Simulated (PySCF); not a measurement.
# One reaction down a group: F, Cl, Br, I

The same gas-phase reaction for F, Cl, Br, I:
- 2 LiH + F2 → 2 Li + 2 HF
- 2 LiH + Cl2 → 2 Li + 2 HCl
- 2 LiH + Br2 → 2 Li + 2 HBr
- 2 LiH + I2 → 2 Li + 2 HI

Method: PySCF energies plus ideal-gas RRHO corrections (1 bar). † marks an energy on the PBE0/def2-TZVP geometry and frequencies. MP2 and CCSD(T) freeze the core. Open shells (unrestricted): Li (multiplicity 2); the rest are closed-shell singlets. For Li the outer core is correlated in a valence basis, which is rough. I: scalar-relativistic def2 core potential, no spin-orbit coupling. Br: all electrons, no relativistic terms. MP2 isn't extrapolated to the basis-set limit. CCSD(T) isn't extrapolated to the basis-set limit. The harmonic model lacks anharmonicity and excited electronic states, which grow with temperature; levels with a mode under 35 cm⁻¹ are left out.

ΔH°(298 K) in kJ, by level:

| level | F | Cl | Br | I |
|---|---|---|---|---|
| ωB97M-V/def2-TZVP† | -459.7 | -116.9 | -42.5 | 43.3 |
| M06-2X/def2-TZVP† | -510.2 | -142.6 | -65.3 | 24.3 |
| PBE0/def2-SVP† | -474.9 | -175.4 | -95.7 | -7.4 |
| CCSD(T)/def2-TZVPP† | -516.0 | -170.9 | -93.8 | -9.3 |
| HF/def2-TZVP† | -634.5 | -265.4 | -183.6 | -92.1 |
| BLYP/def2-TZVP† | -447.7 | -127.6 | -54.3 | 25.3 |
| MP2/def2-TZVPP† | -571.6 | -198.7 | -118.8 | -25.9 |

At ωB97M-V/def2-TZVP†, ΔH° rises from F to I, over a range of 503.0 kJ; the steps are +342.8, +74.4, +85.8 kJ. 7 of the 7 levels shown give the same order. The levels scatter most for F (186.8 kJ between the highest and the lowest) and least for I (135.4 kJ). ΔS°(298 K) runs from 81.6 to 89.0 J/K, so TΔS° at 298 K spreads over 2.2 kJ among the members, against 503.0 kJ for ΔH°.

Free energies at ωB97M-V/def2-TZVP†:

```json
[
 {"member": "F", "ΔS°(298 K), J/K": "81.6", "ΔG°(298 K), kJ": "-484", "ΔG°(1600 K), kJ": "-594", "ΔG° changes sign": "none from 298 to 2500 K"},
 {"member": "Cl", "ΔS°(298 K), J/K": "87.0", "ΔG°(298 K), kJ": "-143", "ΔG°(1600 K), kJ": "-257", "ΔG° changes sign": "none from 298 to 2500 K"},
 {"member": "Br", "ΔS°(298 K), J/K": "88.3", "ΔG°(298 K), kJ": "-69", "ΔG°(1600 K), kJ": "-184", "ΔG° changes sign": "none from 298 to 2500 K"},
 {"member": "I", "ΔS°(298 K), J/K": "89.0", "ΔG°(298 K), kJ": "17", "ΔG°(1600 K), kJ": "-100", "ΔG° changes sign": "400 to 500 K"}
]
```

The NASA 1993 table, where it holds all species, gives ΔH°(298 K) = -508 kJ for F, -147 kJ for Cl, -66 kJ for Br, 28 kJ for I; its entries are part measured, part old estimates, and weren't checked at source. After a fit of one offset per element over all species, the range-separated, M06-2X, PBE0/def2-QZVP and CCSD(T)/def2-TZVPP enthalpies, where run, lie to one side of the table for I2 (+16 kJ/mol): a fault of the table's entry, another state or a shared error of the levels is possible; this was not checked at source.
